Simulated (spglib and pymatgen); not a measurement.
**CoH₄(BrO)₂: a form to analyse**

This cell was written in a non-standard basis with a shifted origin.

```yaml
crystal:
  lattice:
    - [3.98642, -4.37380, 0.00000]
    - [7.22717, 0.00000, 3.73755]
    - [3.24074, -4.37380, 3.73755]
  atoms:
    - { symbol: Br, position: [0.61705, 0.00544, 0.39442] }
    - { symbol: Br, position: [0.32511, 0.53098, 0.68636] }
    - { symbol: Co, position: [0.97108, 0.76821, 0.04039] }
    - { symbol: H, position: [0.61576, 0.15381, 0.79917] }
    - { symbol: H, position: [0.21230, 0.55727, 0.39571] }
    - { symbol: H, position: [0.32640, 0.38261, 0.28161] }
    - { symbol: H, position: [0.72986, 0.97915, 0.68507] }
    - { symbol: O, position: [0.73901, 0.00028, 0.80832] }
    - { symbol: O, position: [0.20315, 0.53614, 0.27246] }
```

**Question.** Reduce this cell to its standard setting and name the space group.

**Answer.** Monoclinic, point group 2/m, Pearson symbol mS18; the primitive cell holds 9 atoms. Sites, in one of the equivalent choices of origin:

Space group C2/m (No. 12); a = 7.973 Å, b = 8.748 Å, c = 3.811 Å, α = 90.00°, β = 101.28°, γ = 90.00°

```csv
atom,site,symmetry,x,y,z
Co,2a,2/m,0.0000,0.0000,0.0000
H,8j,1,0.0873,0.2983,0.1444
Br,4i,m,0.2372,0.0000,0.5913
O,4g,2,0.0000,0.2321,0.0000
```

Structure: Materials Project mp-24410, relaxed with DFT. Analysis: spglib and pymatgen, 0.01 Å.
